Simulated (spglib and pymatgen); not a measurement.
## ZnS in P3m1

Space group P3m1 (No. 156); a = b = 3.805 Å, c = 24.916 Å, α = β = 90.00°, γ = 120.00°

| atom | site | symmetry | x | y | z |
|---|---|---|---|---|---|
| Zn | 1b | 3m. | 0.3333 | 0.6667 | 0.1251 |
| Zn | 1a | 3m. | 0.0000 | 0.0000 | 0.0002 |
| Zn | 1c | 3m. | 0.6667 | 0.3333 | 0.6250 |
| Zn | 1c | 3m. | 0.6667 | 0.3333 | 0.8751 |
| Zn | 1a | 3m. | 0.0000 | 0.0000 | 0.7500 |
| Zn | 1b | 3m. | 0.3333 | 0.6667 | 0.5001 |
| Zn | 1a | 3m. | 0.0000 | 0.0000 | 0.3751 |
| Zn | 1c | 3m. | 0.6667 | 0.3333 | 0.2501 |
| S | 1c | 3m. | 0.6667 | 0.3333 | 0.3437 |
| S | 1c | 3m. | 0.6667 | 0.3333 | 0.7186 |
| S | 1b | 3m. | 0.3333 | 0.6667 | 0.2187 |
| S | 1a | 3m. | 0.0000 | 0.0000 | 0.8437 |
| S | 1c | 3m. | 0.6667 | 0.3333 | 0.9688 |
| S | 1a | 3m. | 0.0000 | 0.0000 | 0.0937 |
| S | 1b | 3m. | 0.3333 | 0.6667 | 0.5937 |
| S | 1a | 3m. | 0.0000 | 0.0000 | 0.4687 |

In the conventional cell, repeated periodically, the S atom at (0.0000, 0.0000, 0.0937) of the first cell is replaced by Sc; no atom relaxes.

Question: Which space group has the crystal after this change?

Answer: Trigonal, point group 3m (order 6, from 6), Pearson symbol hP16. Geometry alone; nothing is said of energy. Sites in one of the equivalent settings:

Space group P3m1 (No. 156); a = 3.8051 Å, b = 3.8051 Å, c = 24.9159 Å, α = 90.00°, β = 90.00°, γ = 120.00°

```
atom  site  symmetry       x       y       z
----  ----  --------  ------  ------  ------
Zn      1b       3m.  0.3333  0.6667  0.1251
Zn      1a       3m.  0.0000  0.0000  0.0002
Zn      1c       3m.  0.6667  0.3333  0.6250
Zn      1c       3m.  0.6667  0.3333  0.8751
Zn      1a       3m.  0.0000  0.0000  0.7500
Zn      1b       3m.  0.3333  0.6667  0.5001
Zn      1a       3m.  0.0000  0.0000  0.3751
Zn      1c       3m.  0.6667  0.3333  0.2501
S       1c       3m.  0.6667  0.3333  0.3437
S       1c       3m.  0.6667  0.3333  0.7186
S       1b       3m.  0.3333  0.6667  0.2187
S       1a       3m.  0.0000  0.0000  0.8437
S       1c       3m.  0.6667  0.3333  0.9688
Sc      1a       3m.  0.0000  0.0000  0.0937
S       1b       3m.  0.3333  0.6667  0.5937
S       1a       3m.  0.0000  0.0000  0.4687
```

Coordinates from mp-556395 of the Materials Project (computed, not measured). Worked out with spglib and pymatgen to 0.01 Å.
